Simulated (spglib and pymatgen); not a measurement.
# SmSb₂Au in P4/nmm

Space group P4/nmm, origin choice 1 (No. 129); a = 4.423 Å, b = 4.423 Å, c = 10.280 Å, α = 90.00°, β = 90.00°, γ = 90.00°

```json
[
 {"atom": "Sm", "site": "2c", "symmetry": "4mm", "x": "0.5000", "y": "0.0000", "z": "0.2452"},
 {"atom": "Sb", "site": "2a", "symmetry": "-4m2", "x": "0.0000", "y": "0.0000", "z": "0.0000"},
 {"atom": "Sb", "site": "2c", "symmetry": "4mm", "x": "0.0000", "y": "0.5000", "z": "0.3187"},
 {"atom": "Au", "site": "2b", "symmetry": "-4m2", "x": "0.5000", "y": "0.5000", "z": "0.5000"}
]
```

### Question
Decompose the zone-centre vibrations into irreducible representations and say which are IR or Raman active.

### Answer
Point group 4/mmm, 8 atoms in the primitive cell, 24 modes. Γ = 2A1g + 2B1g + 4Eg + 4A2u + 4Eu. Acoustic: A2u + Eu. IR active: 3A2u + 3Eu. Raman active: 2A1g + 2B1g + 4Eg. Silent: none. (Labels as in phonopy's character tables, standard setting.)

### Question
State what symmetry allows for the dielectric, piezoelectric and elastic tensors.

### Answer
| Item | Value |
|---|---|
| Point group | 4/mmm |
| Centre of inversion | yes |
| Chiral (Sohncke) group | no |
| Spontaneous polarisation | forbidden |
| Dielectric tensor | 2 independent; non-zero ε11, ε22, ε33 |
| Piezoelectric tensor | all zero |
| Elastic tensor | 6 independent; non-zero C11, C12, C13, C22, C23, C33, C44, C55, C66 |

(Cartesian frame: a along x, b in the xy plane; Voigt indices.)

Coordinates from mp-1079703 of the Materials Project (computed, not measured). Analysis: spglib and pymatgen, 0.01 Å.
